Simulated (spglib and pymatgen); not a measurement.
A powder of ZnCr₂O₄ is cubic.

Simulated powder pattern, Mo Kα, λ = 0.71073 Å (kinematic, ideal powder, no thermal factors, no anomalous dispersion; the 18 strongest lines at most, above 1 %, up to 2θ = 45°):

```tsv
2θ (°)	I/Imax (%)
8.46	2.7
13.84	39
16.24	100
16.97	5.5
19.62	13
24.09	16
25.57	41
27.88	49
31.25	6.3
32.43	12
32.82	3.6
34.32	1.7
37.17	8.0
38.19	18
39.84	6.1
42.37	3.7
43.29	9.8
43.59	1.6
```

What lattice and cell parameters give these lines?

With 1/d² = (h² + k² + l²)/a², the values of sin²θ stand in the ratios 3 : 8 : 11 : 12 : 16 : 24 : 27 : 32 : 40 : 43 : 44 : 48 : 56 : 59 : 64 : 72 : 75 : 76. Centring F, a = 8.344 Å, b = 8.344 Å, c = 8.344 Å, α = 90.00°, β = 90.00°, γ = 90.00°. Lines: 8.46° (111), 13.84° (220), 16.24° (311), 16.97° (222), 19.62° (400), 24.09° (422), 25.57° (511)+(333), 27.88° (440), 31.25° (620), 32.43° (533), 32.82° (622), 34.32° (444), 37.17° (642), 38.19° (731)+(553), 39.84° (800), 42.37° (822)+(660), 43.29° (751)+(555), 43.59° (662). The structure behind the pattern has space group Fd-3m, origin choice 1 (No. 227); the lines alone need not fix it.

Structure: Materials Project mp-19410, relaxed with DFT. By spglib and pymatgen, symprec 0.01 Å.
